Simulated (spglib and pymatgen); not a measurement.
Simulated powder pattern, Fe Kα, λ = 1.93735 Å (kinematic, ideal powder, no thermal factors, no anomalous dispersion; the 14 strongest lines at most, above 1 %, up to 2θ = 90°):

| 2θ (°) | I/Imax (%) |
|---|---|
| 24.14 | 6.1 |
| 35.91 | 6.5 |
| 42.47 | 4.0 |
| 43.74 | 87 |
| 49.45 | 100 |
| 56.80 | 49 |
| 62.61 | 10 |
| 67.19 | 1.3 |
| 76.12 | 11 |
| 78.60 | 34 |
| 88.70 | 15 |

Q: Pick the candidate that matches the pattern.
A) Er2GeRh3, R-3m, hexagonal axes (No. 166), a = b = 5.5434 Å, c = 11.7013 Å, α = β = 90.00°, γ = 120.00°
B) ErB2Rh3, P6/mmm (No. 191), a = b = 5.3485 Å, c = 3.1426 Å, α = β = 90.00°, γ = 120.00°
C) HfBRh3, Pm-3m (No. 221), a = b = c = 4.0953 Å, α = β = γ = 90.00°
D) GdBRh3, Pm-3m (No. 221), a = b = c = 4.1965 Å, α = β = γ = 90.00°

A: B, ErB2Rh3, P6/mmm (No. 191), a = b = 5.3485 Å, c = 3.1426 Å, α = β = 90.00°, γ = 120.00°

Other candidates: Er2GeRh3, DFT-relaxed, Materials Project mp-1076961; GdBRh3, DFT-relaxed, Materials Project mp-19840; HfBRh3, DFT-relaxed, Materials Project mp-1017578.

Structure: Materials Project mp-5678, relaxed with DFT. By spglib and pymatgen, symprec 0.01 Å.
